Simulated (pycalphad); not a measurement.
# Effect of Ta content in Al-Ta

Source of the numbers: pycalphad with the COST 507 light-alloy database (1999); pressure 1 atm. The data set is of 1999 and partly superseded. Phase fractions are per mole of atoms.

| alloy | liquidus (K) | first solid | solidus (K) | phases at 950 K |
|---|---|---|---|---|
| Al-5.741Ta (wt.%) | 1430 | AL3M_D022 | 934 | liquid 0.96, AL3M_D022 0.04 |
| Al-7.532Ta (wt.%) | 1473 | AL3M_D022 | 934 | liquid 0.95, AL3M_D022 0.05 |
| Al-10.95Ta (wt.%) | 1535 | AL3M_D022 | 934 | liquid 0.93, AL3M_D022 0.07 |
| Al-14.16Ta (wt.%) | 1581 | AL3M_D022 | 934 | liquid 0.90, AL3M_D022 0.10 |
| Al-20.03Ta (wt.%) | 1645 | AL3M_D022 | 934 | liquid 0.86, AL3M_D022 0.14 |

Database names, with the compositions (at.%) that they take in these runs: AL3M_D022: Al 75 Ta 25.
